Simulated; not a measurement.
DFT, PBE, plane waves, the program's default PAW files: C, long cell, atoms displaced (from the phase in space group 166, mp-569416) (C16), 16 atoms. Basis and mesh were picked for this test and aren't claimed converged.

- cell: 18.29, 18.29, 36.59 Å; 7.7, 7.7, 7.7°
- distance to the nearest atom: 1.33 to 1.42 Å
- task: single point
- k mesh: 8×8×4
- hamiltonian.xc: pbe
- kind of files: paw
- scf.occupations.method: fermi_dirac
- scf.occupations.width: 0.05 eV
- scf.initial_density.chi_scale: 0.1
- output.forces: true
- binding of workers (--pin): off
- k-point pools (--kpoint-pools): 1
- memory maximum (--max-ram): 8GiB
- accuracy: medium (default)
- basis.precision: auto (default)
- basis.xc_grid: 2 (default)
- scf.eigensolver.kind: auto (default)
- scf.convergence.dr2_threshold: 1.9054e-07 (default)
- scf.lower_state_search: light (default)
- k-points after symmetry: 132
- bands at the start: 48
- electrons: 64
- plane waves at Γ: 3689
- cutoff (eV): 420
- FFT grid: 18×125×30
- symmetry operations: 1

Settings of this run: scf.mixing.algorithm = broyden, scf.mixing.preconditioner = kerker, scf.algorithm = auto; 4 threads.

| iteration | dr2 (eV) | Hψ |
|---|---|---|
| 1 | 2.20e1 | 37142 |
| 2 | 8.38e0 | 12472 |
| 3 | 6.30e-1 | 11585 |
| 4 | 2.40e-1 | 10508 |
| 5 | 1.76e-1 | 7959 |
| 6 | 1.33e-1 | 6519 |
| 7 | 9.14e-2 | 7117 |
| 8 | 6.25e-2 | 9010 |
| 9 | 5.32e-2 | 10790 |
| 10 | 2.34e-2 | 10739 |
| 11 | 1.09e-2 | 7533 |
| 12 | 4.80e-3 | 9594 |
| 13 | 9.27e-4 | 9396 |
| 14 | 3.43e-4 | 9641 |
| 15 | 9.04e-5 | 8910 |
| 16 | 1.87e-5 | 10483 |
| 17 | 7.75e-6 | 9378 |
| 18 | 2.56e-6 | 9764 |
| 19 | 1.45e-6 | 7047 |
| 20 | 1.19e-6 | 5190 |
| 21 | 9.04e-7 | 6812 |
| 22 | 7.83e-7 | 5132 |
| 23 | 4.99e-7 | 6511 |
| 24 | 2.53e-7 | 7075 |
| 25 | 5.37e-8 | 18362 |

It converged after 25 SCF iterations (all cycles of the run, searches included).

Problem. The cycle is slow. Which setting should be changed?

Solution. Several could match; the one computed here: scf.mixing.preconditioner = auto (default) (9 SCF iterations (all cycles of the run, searches included)) or scf.mixing.preconditioner = none (9 SCF iterations (all cycles of the run, searches included)) or scf.mixing.q_tf = 0.5 1/Å (10 SCF iterations (all cycles of the run, searches included)), all else kept. The other changes of this size gave: scf.mixing.q_tf = 1.5 1/Å (19); scf.mixing.algorithm = auto (default) (23). With more settings changed, the fewest of all runs of this system: scf.mixing.algorithm = auto (default), scf.mixing.preconditioner = auto (default), scf.algorithm = direct_min (7). The first change moves the result by: energy under 0.001 meV/atom, forces (largest component) 0.056 meV/Å. Counts are of single runs.

Keys are those of the program.
